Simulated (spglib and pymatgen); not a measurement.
MoBr2 in Cmce

Space group Cmce (No. 64); a = 15.376 Å, b = 11.953 Å, c = 11.964 Å, α = β = γ = 90.00°

| atom | site | symmetry | x | y | z |
|---|---|---|---|---|---|
| Mo | 8f | m.. | 0.0000 | 0.4319 | 0.3608 |
| Mo | 8f | m.. | 0.0000 | 0.1393 | 0.0679 |
| Mo | 8d | 2.. | 0.1209 | 0.0000 | 0.0000 |
| Br | 8f | m.. | 0.0000 | 0.3469 | 0.1530 |
| Br | 8d | 2.. | 0.2875 | 0.0000 | 0.0000 |
| Br | 16g | 1 | 0.3799 | 0.2923 | 0.0717 |
| Br | 16g | 1 | 0.1199 | 0.0717 | 0.2075 |

Question: Describe the stacking of atomic layers parallel to (100) and the surface mesh of an ideal cut.

Answer: Surface mesh 11.953 Å × 11.964 Å, angle 90.0°, area 143.00 Å². The stacking repeats (up to a lateral shift) every 7.688 Å. Layers (atoms within 0.1 Å grouped), per mesh:

| layer | height (Å) | atoms | gap to next (Å) |
|---|---|---|---|
| 1 | 0.00 | Br4 Mo8 | 1.85 |
| 2 | 1.85 | Br8 Mo2 | 1.42 |
| 3 | 3.27 | Br2 | 1.15 |
| 4 | 4.42 | Br2 | 1.42 |
| 5 | 5.84 | Mo2 Br8 | 1.85 |

Structure: Materials Project mp-29555, relaxed with DFT. Analysis: spglib and pymatgen, 0.01 Å.
